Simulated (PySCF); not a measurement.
Gas-phase reaction: 2 BF(OH)₂ + 3 F → BO + BF₃.H₂O + 2 HOF

Energies from PySCF, thermal terms from the rigid-rotor harmonic-oscillator model, ideal gas at 1 bar. † marks an energy on the PBE0/def2-TZVP geometry and frequencies; other levels use their own. 6-31G* has spherical d functions here. Open shells (unrestricted): F (multiplicity 2), BO (multiplicity 2); the rest are closed-shell singlets. Spin-orbit splitting is ignored; it lowers the true energy and changes the entropy of F. B3LYP is the form with VWN-RPA correlation. Adducts (BF₃.H₂O) have no counterpoise correction, and HF, PBE, BLYP, B3LYP and PBE0 lack dispersion. BF(OH)₂, BF₃.H₂O: computed as isolated molecules; such fragments, hydroxides, amides, oligomers or adducts are transient or little studied in the gas.

LDA/def2-TZVP† gives ΔH°(298 K) = 76 kJ.

### Question
What do M06-2X/def2-TZVP†, PBE0/def2-QZVP†, B3LYP/6-31G* give?

### Answer
M06-2X/def2-TZVP†: 321 kJ; PBE0/def2-QZVP†: 315 kJ; B3LYP/6-31G*: 262 kJ. For scale, ΔH°(298 K) is 76 kJ at this level, 304 kJ at ωB97M-V/def2-TZVP†, and runs from 76 to 724 kJ over the 19 levels computed.
